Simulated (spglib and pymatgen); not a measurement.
Space group I4/m (No. 87); a = b = 11.915 Å, c = 5.100 Å, α = β = γ = 90.00°

```csv
atom,site,symmetry,x,y,z
Sm,2b,4/m..,0.0000,0.0000,0.5000
Sm,8h,m..,0.1270,0.4069,0.0000
Sm,8h,m..,0.1844,0.1129,0.0000
Ga,8h,m..,0.3868,0.2691,0.0000
```

The cell is strained by -3 % along [001]; perpendicular directions and fractional coordinates are kept.

Q: What space group results, and how do the sites split?

A: Tetragonal, point group 4/m (order 8, from 8), Pearson symbol tI26. Sites in one of the equivalent settings:

Space group I4/m (No. 87); a = b = 11.915 Å, c = 4.947 Å, α = β = γ = 90.00°

```
atom  site  symmetry       x       y       z
----  ----  --------  ------  ------  ------
Sm      2b     4/m..  0.0000  0.0000  0.5000
Sm      8h       m..  0.1270  0.4069  0.0000
Sm      8h       m..  0.1844  0.1129  0.0000
Ga      8h       m..  0.3868  0.2691  0.0000
```

The structure is the DFT-relaxed one (GGA, GGA+U or r2SCAN) of Materials Project entry mp-11415. (spglib and pymatgen; tolerance 0.01 Å.)
